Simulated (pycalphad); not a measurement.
CALPHAD calculation (pycalphad, COST 507 light-alloy database (1999)), 1 atm. The database dates from 1999; later assessments differ in places, in temperatures and in the compounds included. Phase fractions are per mole of atoms.

Q: Give the equilibrium state of Al-1.2W (at.%) at 575 K.

A: 
```
T = 575.00 K, P = 101325 Pa, N = 1 mol of atoms
G = -19553 J/mol, H = 6497 J/mol, S = 45.30 J/(mol K)  (SER reference)
chemical potentials (J/mol): Al -18841, W -78194
phase             fraction      x(Al)       x(W)
FCC_A1              0.8440     1.0000    4.4e-06
AL12W               0.1560     0.9231     0.0769
```

Q: Give the equilibrium state of Al-1.2W (at.%) at 950 K.

A: 
```
T = 950.00 K, P = 101325 Pa, N = 1 mol of atoms
G = -39687 J/mol, H = 26957 J/mol, S = 70.15 J/(mol K)  (SER reference)
chemical potentials (J/mol): Al -39035, W -93406
phase             fraction      x(Al)       x(W)
LIQUID              0.8460     0.9998    0.00018
AL12W               0.1540     0.9231     0.0769
```

Database names, with the compositions (at.%) that they take in these runs: AL12W: Al 92 W 8. FCC_A1 is fcc.
